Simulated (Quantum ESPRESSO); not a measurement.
## An isovalent swap in HfPbO₃: field gradients

Host, cell and atoms relaxed with PBE and no dispersion term (field gradients by a PBE PAW density (pw.x of a modified build of Quantum ESPRESSO, JTH datasets) with the all-electron reconstruction of Petrilli and co-workers, 22.5 Ha, k-mesh 6×6×6 through Γ):

| site | site symmetry | Vzz (10²¹ V/m²) | η_Q | ∣C_Q∣ (MHz) |
|---|---|---|---|---|
| Hf (atom 1) | m-3m | 0 | – | 0 (¹⁷⁷Hf) |
| Pb (atom 2) | m-3m | 0 | – | – |
| O (atoms 3, 4, 5) | 4/mmm | -2.41 | 0.00 | 1.49 (¹⁷O) |

Its cell: a = b = c = 4.147 Å, α = β = γ = 90.00°.

Changed cell (atom 3 is the new one; 22.5 Ha, k-mesh 6×6×6 through Γ):

```
HfPbO2S
1.0
    5.11983     0.00000     0.00000
    0.00000     4.12532     0.00000
    0.00000     0.00000     4.12532
Hf Pb S O
1 1 1 2
Direct
  0.50000   0.50000   0.50000
  0.00000   0.00000   0.00000
  0.00000   0.50000   0.50000
  0.50000   0.00000   0.50000
  0.50000   0.50000   0.00000
```
The cell was made here from a computed Materials Project entry: one of 3 O replaced by S, cell and atoms relaxed (PBE without dispersion, pw.x of Quantum ESPRESSO, symmetry kept). The parent is HfPbO3 in Pm-3m; whether this form has been observed was not checked. The swapped cell is a model, not a known phase. Stability against distortions was not tested. The run has no spin polarisation.

Quadrupole moments taken as inputs (sizes, barn, from the tables of PySCF and pymatgen): ¹⁷⁷Hf 3.37, ¹⁷O 0.0256, ³³S 0.0678.

Principal values are ordered |Vxx| ≤ |Vyy| ≤ |Vzz|, η = (Vxx − Vyy)/Vzz, and C_Q = eQVzz/h is given by its size. Cores are frozen. Against all-electron runs on small test molecules, this scheme's |Vzz| missed by −3 % on S, −2 to +6 % on O. Hf, Pb had no test against all-electron runs. Spin–orbit coupling is left out, a limit on Hf, Pb.

Problem. What do the sites of the changed cell show?

Solution. 
| site | distance to atom 3 (Å) | Vzz (10²¹ V/m²) | η_Q | ∣C_Q∣ (MHz) |
|---|---|---|---|---|
| Hf (atom 1) | 2.56 | 51.91 | 0.00 | 4230 |
| Pb (atom 2) | 2.92 | 36.09 | 0.00 | – |
| S (atom 3) | – | -1.96 | 0.00 | 3.21 |
| O (atoms 4, 5) | 3.29 | 4.41 | 0.09 | 2.73 |
The swap repeats in every cell, so this is an ordered compound and not a dilute impurity.
